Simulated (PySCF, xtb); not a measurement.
Ge₂H₅, SMILES [GeH2][GeH3] (connectivity only; charge and spin as stated), charge +1, multiplicity 1.

GFN2-xTB (xtb) at its own geometry gives an orbital gap of 3.10 eV.

Geometry optimised at B3LYP-D3(BJ)/def2-TZVP. The multiplicity is an assumed one; other spin states were not compared. The isomer is the one that the SMILES or the coordinates give; other isomers of the formula were not compared.

Question: What does PySCF with PBE/def2-TZVPD give? (The exact figures need the calculation; the answer reports its results.)

Answer: gap 3.14 eV (levels -13.15 and -10.00 eV).
